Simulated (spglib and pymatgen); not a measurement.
# La(GePt)2: a form to analyse

```
CELL_PARAMETERS angstrom
      9.84995     0.00000     0.00000
      0.00000     4.45844     0.00000
     -0.14436     0.00000     8.88445
ATOMIC_POSITIONS crystal
  La 0.75664 0.74545 0.87168
  La 0.24336 0.25455 0.12832
  La 0.24336 0.24545 0.62832
  La 0.75664 0.75455 0.37168
  Ge 0.00051 0.75814 0.12535
  Ge 0.99949 0.24186 0.87465
  Ge 0.99949 0.25814 0.37465
  Ge 0.00051 0.74186 0.62535
  Ge 0.62082 0.19666 0.60990
  Ge 0.37918 0.80334 0.39010
  Ge 0.37918 0.69666 0.89010
  Ge 0.62082 0.30334 0.10990
  Pt 0.49986 0.68174 0.64080
  Pt 0.50014 0.31826 0.35920
  Pt 0.50014 0.18174 0.85920
  Pt 0.49986 0.81826 0.14080
  Pt 0.87695 0.25722 0.12270
  Pt 0.12305 0.74278 0.87730
  Pt 0.12305 0.75722 0.37730
  Pt 0.87695 0.24278 0.62270
```

Task: Compute the reciprocal basis b1, b2, b3 (a_i·b_j = 2π δ_ij).

Result: rows in 1/Å:
```
0.6379  0.0000  0.0104
0.0000  1.4093  0.0000
0.0000  0.0000  0.7072
```

Zone volume 0.6358 Å⁻³.

Task: Reduce the Γ-centred 4×8×4 Monkhorst–Pack mesh by symmetry and time reversal: how many points are left?

Result: 50 of 128.

Structure: Materials Project mp-606511, relaxed with DFT. Analysis: spglib and pymatgen, 0.01 Å.
